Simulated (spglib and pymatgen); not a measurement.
Space group P4/mbm (No. 127); a = 7.461 Å, b = 7.461 Å, c = 4.389 Å, α = 90.00°, β = 90.00°, γ = 90.00°

| atom | site | symmetry | x | y | z |
|---|---|---|---|---|---|
| Nd | 4h | m.2m | 0.1790 | 0.3210 | 0.5000 |
| Mg | 2a | 4/m.. | 0.0000 | 0.0000 | 0.0000 |
| Ge | 4g | m.2m | 0.3801 | 0.1199 | 0.0000 |

**Question.** What layers does a cut along (101) meet, and what is the surface unit cell?

**Answer.** Surface mesh 7.461 Å × 8.656 Å, angle 90.0°, area 64.59 Å². The stacking repeats (up to a lateral shift) every 3.783 Å. Layers (atoms within 0.1 Å grouped), per mesh:

```
layer  height (Å)  atoms  gap to next (Å)
-----  ----------  -----  ---------------
1            0.00     Nd             0.22
2            0.22     Ge             0.45
3            0.68     Mg             0.45
4            1.13     Ge             0.22
5            1.35     Nd             0.54
6            1.89     Nd             0.22
7            2.12     Ge             0.45
8            2.57     Mg             0.45
9            3.02     Ge             0.22
10           3.25     Nd             0.54
```

Structure: Materials Project mp-977548, relaxed with DFT. Worked out with spglib and pymatgen to 0.01 Å.
